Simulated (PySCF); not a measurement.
Al4Li, charge -1, multiplicity 1. Atoms are numbered in the order given.

```xyz
5

Al     1.2665    -1.2665    -0.1228
Al     1.2665     1.2665    -0.1228
Al    -1.2665     1.2665    -0.1228
Al    -1.2665    -1.2665    -0.1228
Li     0.0000     0.0000     2.1287
```
Charge -1, spin multiplicity 1.

Geometry optimised at ωB97X-D3(BJ)/def2-SVPD. A frequency run showed that this geometry is not a minimum.

Level of theory: PySCF with PBE/def2-TZVPD.

Mulliken values depend strongly on the basis, most of all with diffuse functions as here. ESP charges are fitted to the potential on shells at 1.4 to 2.0 van der Waals radii. Atomic charges (e):

| atom | ESP fit | meta-Löwdin | IAO | Mulliken |
|---|---|---|---|---|
| Al1 | -0.29 | -0.35 | ___ | -0.34 |
| Al2 | -0.29 | -0.35 | ___ | -0.34 |
| Al3 | -0.29 | -0.35 | ___ | -0.34 |
| Al4 | -0.29 | -0.35 | ___ | -0.34 |
| Li5 | 0.18 | 0.40 | ___ | 0.34 |

Task: Complete the blanks. (Estimate from the structure and the level; the computed values follow.)

Result: 
- Al1, IAO: -0.36
- Al2, IAO: -0.36
- Al3, IAO: -0.36
- Al4, IAO: -0.36
- Li5, IAO: 0.45
